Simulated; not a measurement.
# CeSnO3 (model cell, started as cubic perovskite with Ce in the octahedra): phonons and vibrational spectra, part 3 of 3

Wanted: phonon frequencies of CeSnO3 (model cell, started as cubic perovskite with Ce in the octahedra) and what follows from them.

DFT PBEsol, scalar-relativistic, plane waves, PAW; PAW set soft_1.

So far. Step 5 (Relaxing to small forces for the phonons, k-mesh …): The forces vanish by symmetry and the pressure is -0.008 GPa, within the tolerances set. The cell now holds 16.65 Å³/atom. Step 6 (Linear response at the zone centre): Before it was imposed, the acoustic sum rule was missed by 4.6e-5 eV/Å² and the charge sum rule by 7.5e-5 e. Small misses are needed for a sound result but don't prove that mesh and cutoff are converged. The relaxed cell has a = 4.366 Å (conventional setting).

The structure was built from a prototype and need not be the compound's stable phase.

**7. The dispersion**

Stability and thermal properties need the whole zone. Linear response on a 4×4×4 q mesh gives force constants as far as a supercell of that size would, and the tensors from the zone-centre run are typed in so that the long-range dipole term is interpolated apart.

input.yaml

```yaml
crystal:
  lattice:
    - [4.366378742, 0.0, 0.0]
    - [0.0, 4.366378742, 0.0]
    - [0.0, 0.0, 4.366378742]
  atoms:
    - { symbol: Sn, position: [0.0, 0.0, 0.0] }
    - { symbol: Ce, position: [0.5, 0.5, 0.5] }
    - { symbol: O, position: [0.5, 0.5, 0.0] }
    - { symbol: O, position: [0.5, 0.0, 0.5] }
    - { symbol: O, position: [0.0, 0.5, 0.5] }
kpoints:
  mp_grid: { grid: [12, 12, 12] }
hamiltonian:
  xc: pbesol
  pseudopotentials: { kind: paw, paw: { folder: soft_1 }, xc_functional: pbe }
scf:
  occupations: { method: fixed }
output:
  eigenvalues: true
phonons:
  method: dfpt
  qmesh: [4, 4, 4]
  temperatures: { t_max: 1000, t_step: 50 }
  qpath:
    path:
      - [[0.0, 0.0, 0.0], [0.0, 0.5, 0.0], [0.5, 0.5, 0.0], [0.0, 0.0, 0.0], [0.5, 0.5, 0.5], [0.0, 0.5, 0.0]]
      - [[0.5, 0.5, 0.5], [0.5, 0.5, 0.0]]
    npoints: 10
  non_analytic_term:
    high_frequency_dielectric_tensor: [[8.6063, 0.0, 0.0], [0.0, 8.6063, 0.0], [0.0, 0.0, 8.6063]]
    born_effective_charges:
      - { species: Sn, tensor: [[4.2489, 0.0, 0.0], [0.0, 4.2489, 0.0], [0.0, 0.0, 4.2489]] }
      - { species: Ce, tensor: [[5.2086, 0.0, 0.0], [0.0, 5.2086, 0.0], [0.0, 0.0, 5.2086]] }
      - { species: O, tensor: [[-2.2418, 0.0, 0.0], [0.0, -2.2418, 0.0], [0.0, 0.0, -4.9739]] }
      - { species: O, tensor: [[-2.2418, 0.0, 0.0], [0.0, -4.9739, 0.0], [0.0, 0.0, -2.2418]] }
      - { species: O, tensor: [[-4.9739, 0.0, 0.0], [0.0, -2.2418, 0.0], [0.0, 0.0, -2.2418]] }
    source: "zone-centre run at this cell"
```

On the command line:

```console
> dft run input.yaml --threads 8 --pin off --max-ram 16384MiB --backend cpu --events-out ev --progress --plain --runs-dir out
```

Numbers of over 12 decimals in the logs are rounded to 6 here.

Log:

```text
[...]
Crystal: 5 atoms, lattice volume = 83.246 Å³
Basis set: ecut = 420 eV, 1647 PW (Γ), exchange–correlation on 60×60×60 points (8 copies of the dense FFT grid, shifted against one another)
Bands: 27, of which v1, the nominal top of the filled ones, is band 22 counted from 1 (21 counted from 0)
Symmetry: 48 space group operations
k-points: 84 of 1728
[...]
SCF iter   1: F=—  HF=-14122.587869 eV  |F-HF|=—  |Δ(HF+E_count)|=         —  Δρ=9.69e-2  dr2=1.48e1  ethr=3.10e-3  ⟨swp⟩=3.1  Hψ=8009  notcnv=0  defer=123
[...]
SCF iter  14: F=-14120.236668 eV  HF=-14120.236668 eV  |F-HF|=0.00e0  |Δ(HF+E_count)|=  1.82e-12  Δρ=4.24e-8  dr2=2.04e-12  ethr=1.00e-12  ⟨swp⟩=11.8  Hψ=12787  notcnv=0
SCF 1 converged in 14 iterations: F = -14120.236668 eV  dr2 = 2.04e-12
[...]
NSCF: frozen V_eff on 84 k-points
[...]
DFPT response loops at q = (0, 0, 0) (fractional): preconditioner auto → Resta (q_TF=auto, 2.453 Å⁻¹)  ε∞=7.1 (no band partly filled); β = 1.00, the filter's whole step (`scf.mixing.beta` (0.50) is not read by the response loops at its default; to damp them type it under 1.00, their step now; it binds the ground state too); Broyden in place of MSR1
[...]
SCF converged after 14 iterations
Free energy (F): -14120.236668 eV
[...]
Internal energy: -14120.236668 eV  (E = F + TS)
E sigma→0 (E₀):  -14120.236668 eV
Fermi energy:    8.275249 eV
[...]
--- Band table (eV; the first three rows and the last of 84) ---
  k-point 0: bands = [... 18 lower, 6.7821, 8.2752, 8.2752, 8.2752, 10.9042, 11.4132, 11.4132, 11.4132, ... 1 higher]
  k-point 1: bands = [... 18 lower, 6.7627, 8.1007, 8.2705, 8.2705, 10.9023, 11.3823, 11.3823, 11.4125, ... 1 higher]
  k-point 2: bands = [... 18 lower, 6.7105, 7.6029, 8.2612, 8.2612, 10.8972, 11.3125, 11.3125, 11.4108, ... 1 higher]
  k-point 83: bands = [... 18 lower, 6.3961, 7.8132, 7.8132, 7.8132, 10.9336, 10.9336, 10.9336, 10.9372, ... 1 higher]
--- Phonons (Γ-DFPT): 4 representative perturbations + reference (Σ response iterations 12) ---
  ASR residual: 3.256e-5 → 0.000e0 eV/Å²; symmetrization residual: 1.370e-6 eV/Å²
  ASR residual per site (eV/Å²): 1.21e-5 3.26e-5 2.10e-5 2.10e-5 2.10e-5
[...]
--- Phonons (arbitrary-q DFPT): 10 irreducible q on the 4×4×4 mesh ---
  q = [0.0000, 0.0000, 0.0000] (star 1, of the zone-centre solve; hermiticity 1.93e-7, symmetrization 4.84e-12): -196.61 -196.61 -196.61 -139.71 -139.71 -139.71 -0.00 0.00 0.00 138.91 138.91 138.91 510.83 510.83 510.83
  q = [0.0000, 0.0000, 0.2500] (star 6, 9 solved perturbations in 4536 linear systems a pass and spin channel, the states on 588 of 1728 k-point pairs; hermiticity 3.87e-7, symmetrization 9.99e-13): -180.13 -180.13 -128.59 -126.55 -126.55 46.22 46.22 48.39 90.99 129.33 129.33 226.22 511.01 511.01 642.38
[...]
q = [0.0000, 0.2500, -0.5000] (star 12, 15 solved perturbations on 588 of 1728 k-point pairs; hermiticity 2.94e-7, symmetrization 3.05e-14): -210.38 -157.44 -155.48 -132.72 -96.99 76.76 77.76 92.55 98.67 188.99 191.79 259.85 480.73 511.33 701.25
[...]
sum rule: each row above includes the acoustic sum rule's correction from the zone centre's row sums; it moved no ω² by more than (0.60 cm⁻¹)²
  mesh force constants: q→R imaginary residual 1.36e-18; ASR residual 3.256e-5 → 0.000e0 eV/Å²; symmetrization residual 1.776e-14 eV/Å²
  interpolated dispersion: 63 rows × 15 modes
  density of states and harmonic sums: on the 16×16×16 q-mesh, interpolated from the force constants of a 4×4×4 supercell (with the dipole–dipole term of supplied tensors)
  largest difference from the sums on the solved wave vectors: F 2.74e-2 eV, S 3.28e-5 and C_V 5.31e-6 eV/K
  zero-point energy: 0.165028 eV/cell   skipped modes (ω ≤ 0): 910, of them read as no rigid motion or as one in doubt: 907 (5.469e0 modes/cell left out, lowest -236.83 cm⁻¹)   left out of the sums: 3.65e-1 of the cell's modes: C_V's classical limit lies that fraction below 3 k_B per atom; for a crystal, a wire or a layer, F and S can be off by more, and a phonons.interpolated_qmesh denser along its periods is the remedy for the sampling
```

Wall time 13 min (8 threads of Intel Xeon 6975P-C (Granite Rapids), shared host); peak memory 9.1 GiB; 1.5 h of CPU time.

This step gave:

| Quantity | Value |
| --- | --- |
| sum-rule residual before enforcement | 3.26e-5 eV/Å² |
| lowest frequency on the path | -236.8 cm⁻¹ |
| highest frequency on the path or at a solved wavevector | 762.7 cm⁻¹ |
| lowest mode on the q mesh (acoustic modes at Γ apart) | -236.8 cm⁻¹ |

Frequencies (cm⁻¹) solved at each irreducible wavevector; negative means imaginary. Frequencies by wavevector, by row:

| q in reciprocal lattice units | star | mode 1 | mode 2 | mode 3 | mode 4 | mode 13 | mode 14 | mode 15 |
| --- | --- | --- | --- | --- | --- | --- | --- | --- |
| 0 0 0 | 1 | -196.6 | -196.6 | -196.6 | -139.7 | 510.8 | 510.8 | 510.8 |
| 0 0 0.25 | 6 | -180.1 | -180.1 | -128.6 | -126.5 | 511 | 511 | 642.4 |
| 0 0 -0.5 | 3 | -158.4 | -158.4 | -123.2 | -123.2 | 511.1 | 511.1 | 662.4 |
| 0 0.25 0.25 | 12 | -207.7 | -164.9 | -160.6 | -120.5 | 488.8 | 511.2 | 680.4 |
| 0 0.25 -0.5 | 12 | -210.4 | -157.4 | -155.5 | -132.7 | 480.7 | 511.3 | 701.2 |
| 0 -0.5 -0.5 | 3 | -236.8 | -183.2 | -183.2 | -65.7 | 463 | 511.6 | 727.2 |
| 0.25 0.25 0.25 | 8 | -197.1 | -197.1 | -188.8 | -126.4 | 486.7 | 486.7 | 709.7 |
| 0.25 0.25 -0.5 | 12 | -206.8 | -204.1 | -179 | -142.5 | 474.6 | 484.7 | 728 |
| 0.25 -0.5 -0.5 | 6 | -236 | -205.3 | -205.3 | -137.3 | 458.6 | 478.4 | 747.3 |
| -0.5 -0.5 -0.5 | 1 | -235.2 | -235.2 | -235.2 | -147.8 | 454.1 | 454.1 | 762.7 |

Interpolated from a 4×4×4 q mesh, with the LO-TO term (at Γ the limit along the path; where Γ stands inside the path, tables give the limit on arrival). The phonon branches at the labelled points (cm⁻¹):

| point | branch 1 | branch 2 | branch 3 | branch 4 | branch 12 | branch 13 | branch 14 | branch 15 |
| --- | --- | --- | --- | --- | --- | --- | --- | --- |
| Γ | -197 | -197 | -140 | -140 | 181 | 511 | 511 | 620 |
| halfway | -180 | -180 | -129 | -126 | 226 | 511 | 511 | 642 |
| X | -158 | -158 | -123 | -123 | 267 | 511 | 511 | 662 |
| halfway | -210 | -157 | -156 | -133 | 260 | 481 | 511 | 701 |
| M | -237 | -183 | -183 | -66 | 241 | 463 | 512 | 727 |
| halfway | -208 | -165 | -161 | -120 | 230 | 489 | 511 | 680 |
| Γ | -197 | -197 | -140 | -140 | 181 | 511 | 511 | 620 |
| halfway | -197 | -197 | -189 | -126 | 229 | 487 | 487 | 710 |
| R | -235 | -235 | -235 | -148 | 222 | 454 | 454 | 763 |
| halfway | -207 | -204 | -179 | -142 | 251 | 474 | 485 | 728 |
| X | -158 | -158 | -123 | -123 | 267 | 511 | 511 | 662 |
| jump to R | -235 | -235 | -235 | -148 | 222 | 454 | 454 | 763 |
| halfway | -236 | -205 | -205 | -137 | 233 | 459 | 478 | 747 |
| M | -237 | -183 | -183 | -66 | 241 | 463 | 512 | 727 |

Tetrahedra on a 16×16×16 mesh, mean over bins of 10 cm-1. Interpolated from a 4×4×4 q mesh. The phonon density of states by wavenumber; read off at these points:

| wavenumber (cm⁻¹) | phonon density of states (1/cm⁻¹/cell) |
| --- | --- |
| -235 | 0.0110 |
| -205 | 0.0306 |
| -185 | 0.0448 |
| -155 | 0.0267 |
| -125 | 0.0530 |
| -115 | 0.0553 |
| -95 | 0.0100 |
| -75 | 0.00621 |
| -45 | 0.00429 |
| -15 | 0.00324 |
| 5 | 0.0035 |
| 35 | 0.0128 |
| 65 | 0.0206 |
| 85 | 0.0217 |
| 115 | 0.0326 |
| 135 | 0.0379 |
| 145 | 0.0350 |
| 175 | 0.0306 |
| 195 | 0.0311 |
| 225 | 0.0258 |
| 245 | 0.0330 |
| 255 | 0.0216 |
| 275 | 0 |
| 305 | 0 |
| 335 | 0 |
| 355 | 0 |
| 385 | 0 |
| 415 | 0 |
| 445 | 0 |
| 465 | 0.0248 |
| 495 | 0.0343 |
| 505 | 0.0603 |
| 525 | 0 |
| 545 | 0 |
| 575 | 1.0e-5 |
| 605 | 2.0e-5 |
| 625 | 7.1e-4 |
| 655 | 0.00449 |
| 685 | 0.0092 |
| 715 | 0.0121 |
| 735 | 0.00871 |
| 765 | 3.2e-4 |

The partial phonon density of states has structure finer than the step of the table below, so its rows give means over 25 cm⁻¹, whole bins alone (the curve runs from -246 to 794 cm⁻¹). Peaks (cm⁻¹: height): Ce 133.7: 0.0159, 225.3: 0.0158, 506.6: 0.00248; O -186.8: 0.0347, -121.4: 0.0383, 146.8: 0.013, 506.6: 0.0424, 722.4: 0.0118; Sn -134.4: 0.0218, 55.2: 0.0126.

Phonopy on the run's constants, 13x13x13 mesh, Gaussian sigma 7.4 cm-1. Interpolated from a 4×4×4 q mesh. Table of partial phonon density of states by wavenumber; means over each step; values in 1/cm⁻¹/cell:

| wavenumber (cm⁻¹) | Ce | O | Sn |
| --- | --- | --- | --- |
| -225 | 2.7e-5 | 0.0183 | 6.6e-4 |
| -200 | 1.2e-4 | 0.0300 | 0.00496 |
| -175 | 1.4e-4 | 0.0315 | 0.00843 |
| -150 | 1.8e-4 | 0.0235 | 0.0134 |
| -125 | 5.2e-4 | 0.0327 | 0.0164 |
| -100 | 2.9e-4 | 0.0133 | 0.00543 |
| -75 | 1.4e-4 | 0.00245 | 0.00412 |
| -50 | 1.7e-4 | 8.2e-4 | 0.00408 |
| -25 | 2.2e-4 | 6.0e-4 | 0.00351 |
| 0 | 1.8e-4 | 1.4e-4 | 8.9e-4 |
| 25 | 0.00161 | 0.00133 | 0.00592 |
| 50 | 0.00493 | 0.00382 | 0.0117 |
| 75 | 0.00677 | 0.00586 | 0.00937 |
| 100 | 0.0121 | 0.00819 | 0.00681 |
| 125 | 0.0153 | 0.0115 | 0.00699 |
| 150 | 0.0149 | 0.0126 | 0.00604 |
| 175 | 0.0143 | 0.0123 | 0.00436 |
| 200 | 0.0147 | 0.0116 | 0.00341 |
| 225 | 0.0155 | 0.00971 | 0.00216 |
| 250 | 0.0121 | 0.0101 | 0.00108 |
| 275 | 0.00201 | 0.00138 | 8.6e-5 |
| 300 | 3.8e-6 | 1.9e-6 | 0 |
| 325 | 0 | 0 | 0 |
| 350 | 0 | 0 | 0 |
| 375 | 0 | 0 | 0 |
| 400 | 0 | 0 | 0 |
| 425 | 0 | 2.7e-5 | 0 |
| 450 | 4.2e-5 | 0.00610 | 0 |
| 475 | 5.5e-4 | 0.0255 | 4.1e-6 |
| 500 | 0.00189 | 0.0367 | 1.0e-5 |
| 525 | 5.4e-4 | 0.00864 | 1.5e-6 |
| 550 | 7.2e-7 | 1.0e-5 | 0 |
| 575 | 0 | 0 | 0 |
| 600 | 2.1e-6 | 2.3e-5 | 0 |
| 625 | 6.5e-5 | 9.5e-4 | 7.9e-6 |
| 650 | 1.6e-4 | 0.00392 | 2.7e-5 |
| 675 | 2.0e-4 | 0.00786 | 3.9e-5 |
| 700 | 1.9e-4 | 0.0102 | 2.8e-5 |
| 725 | 1.2e-4 | 0.0107 | 1.1e-5 |
| 750 | 3.9e-5 | 0.00498 | 0 |
| 775 | 1.1e-6 | 4.0e-4 | 0 |

Symmetry leaves 10 wavevectors to solve. The lowest mode among them, the acoustic zeros apart, lies at q = (0, -0.5, -0.5) and is imaginary, 236.8i cm⁻¹, so the energy falls along it.

**8. What came out**

- space group after relaxation (within 0.01 Å): Pm-3m
- volume per atom: 16.6 Å³
- gap on the k-mesh: 1.19 eV
- highest optical mode at the zone centre (no LO-TO term): 511 cm⁻¹
- top of the zone-centre spectrum with the field: 620 cm⁻¹
- lowest optical zone-centre mode: -197 cm⁻¹
- mean high-frequency dielectric constant: 8.61
- largest Born charge (third of the trace): 5.21 e
- lowest mode on the q mesh (acoustic modes at Γ apart): -237 cm⁻¹
- highest frequency on the path or at a solved wavevector: 763 cm⁻¹
- imaginary modes on the 4×4×4 q mesh: yes

**Reading.** Modes are clearly imaginary (beyond 10i cm⁻¹) at 10 of the 10 irreducible wavevectors, most at q = (0, -0.5, -0.5) (236.8i cm⁻¹), so this structure is not a minimum of the energy. Without the field, the optical modes at Γ span -197 to 511 cm⁻¹ (negative means imaginary). The highest mode in this list at Γ, 510.8 cm⁻¹, is mostly motion of O (94 % of the kinetic energy). With the macroscopic field of the longitudinal modes the top of the zone-centre spectrum lies at 620 cm⁻¹, against 511 cm⁻¹ without it. Among the real modes, the strongest infrared line is at 511 cm⁻¹. The 4f shell is treated without a U, so valence and screening may be off. Spin-orbit coupling is left out, which can matter for the heavy elements here. The PAW files were made for PBE and serve the other functionals too. The starting cell was built on a prototype and not taken from a measurement, so the phase need not exist. These are harmonic frequencies at zero temperature: anharmonic shifts, linewidths and thermal expansion are left out.

[Logs are printed without paths, hosts, clocks, repeated set-up lines and the standing remarks that a program may print on its own settings, such as how far it seeks lower states.]

[Hosts, paths, dates, database ids (printed as entryN), source tags and the programs' standing remarks are cut or masked in the printed files.]
